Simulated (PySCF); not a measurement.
ReO3Cl, SMILES [O]=[Re](=[O])(=[O])[Cl], multiplicity 1. The structure is a stationary point at B3LYP-D3(BJ)/def2-SVP. The multiplicity is an assumed one; no other spin state was optimised. The isomer is the one that the SMILES or the coordinates give; other isomers of the formula were not compared. The def2 effective core potentials stand for the cores of Re; spin–orbit coupling is left out.

Level of theory: B3LYP-D3(BJ)/def2-SVP in PySCF 2.14.0.

Harmonic wavenumbers (cm⁻¹): 185, 185, 296, 345, 345, 425, 1007, 1007, 1042. Rotational constants (GHz): 4.106, 2.028, 2.028; symmetry number 3.

Work out the zero-point energy and the ideal-gas rigid-rotor harmonic-oscillator thermochemistry at 298.15 K and 1 atm.

ZPE = ½ Σ hcν = ½ × 4838 cm⁻¹ = 28.93 kJ/mol. H − E(el) = 45.98 kJ/mol. Entropy in J/(mol K): translation 178.55, rotation 105.28, vibration 39.75, total 323.57. G − E(el) = -50.49 kJ/mol. Cp = 79.53 J/(mol K).
